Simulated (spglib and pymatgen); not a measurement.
```cif
data_Be6Rh2
_chemical_formula_sum 'Be6 Rh2'
_space_group_name_H-M_alt 'I4/mmm'
_space_group_IT_number 139
_space_group_name_Hall '-I 4 2'
_cell_length_a 3.23273
_cell_length_b 3.23273
_cell_length_c 7.27470
_cell_angle_alpha 90.000
_cell_angle_beta 90.000
_cell_angle_gamma 90.000
loop_
_atom_site_label
_atom_site_type_symbol
_atom_site_symmetry_multiplicity
_atom_site_Wyckoff_symbol
_atom_site_fract_x
_atom_site_fract_y
_atom_site_fract_z
_atom_site_occupancy
Be1 Be 4 d 0.00000 0.50000 0.25000 1
Be2 Be 2 b 0.00000 0.00000 0.50000 1
Rh1 Rh 2 a 0.00000 0.00000 0.00000 1
```

**Question.** How many optical modes are there at Γ, of which symmetry, and which show in IR and Raman spectra?

**Answer.** Point group 4/mmm, 4 atoms in the primitive cell, 12 modes. Γ = B1g + Eg + 3A2u + 3Eu. Acoustic: A2u + Eu. IR active: 2A2u + 2Eu. Raman active: B1g + Eg. Silent: none. (Labels as in phonopy's character tables, standard setting.)

The structure is the DFT-relaxed one (GGA, GGA+U or r2SCAN) of Materials Project entry mp-1183411. By spglib and pymatgen, symprec 0.01 Å.
